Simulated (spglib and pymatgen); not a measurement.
Pr2MnNiO6: one structure

The cell below is in an arbitrary setting: basis, origin, orientation and order of atoms are not standard.

```xyz
20
Lattice="5.4752 0.0000 0.0000 5.4752 5.5882 0.0000 -5.4769 -5.5882 7.7817" Properties=species:S:1:pos:R:3 pbc="T T T"
Mn     5.3296     2.0328     2.6017
Mn     2.5911    -0.7613     6.4926
Ni     2.5920    -0.7613     2.6017
Ni    -0.1465    -3.5554     6.4926
O      0.9505     0.4519     2.9384
O      1.0426     0.3651     6.1678
O      6.8781     3.1592     2.9266
O     -1.3356    -1.8877     6.8174
O      3.0270    -0.6623     4.6076
O      4.8937     2.1318     4.4867
O     -1.7880    -4.7686     6.8292
O      1.4950    -2.3422     6.1560
O      7.6322     4.7280     0.5958
O      4.2335     3.6137     2.2651
O      3.7810     0.9065     2.2769
O      5.7654     1.9339     0.7168
Pr    -0.0875    -1.0400     4.5508
Pr     5.2715     5.1056     0.6527
Pr     2.5330     1.7541     4.5435
Pr     2.6509     2.3115     0.6600
```

Problem. Find the space group, the conventional cell and the occupied Wyckoff positions.

Solution. Monoclinic, point group 2/m, Pearson symbol mP20; the primitive cell holds 20 atoms. Sites, in one of the equivalent choices of origin:

Space group P2₁/c (No. 14); a = 5.4752 Å, b = 5.5882 Å, c = 9.5139 Å, α = γ = 90.00°, β = 125.12°

```csv
atom,site,symmetry,x,y,z
Pr,4e,1,0.2398,0.4501,0.2505
Mn,2a,-1,0.0000,0.0000,0.0000
Ni,2d,-1,0.5000,0.0000,0.5000
O,4e,1,0.3218,0.0177,0.2422
O,4e,1,0.1570,0.2171,0.4567
O,4e,1,0.7589,0.2016,0.0417
```

Coordinates from mp-1209751 of the Materials Project (computed, not measured). Analysis: spglib and pymatgen, 0.01 Å.
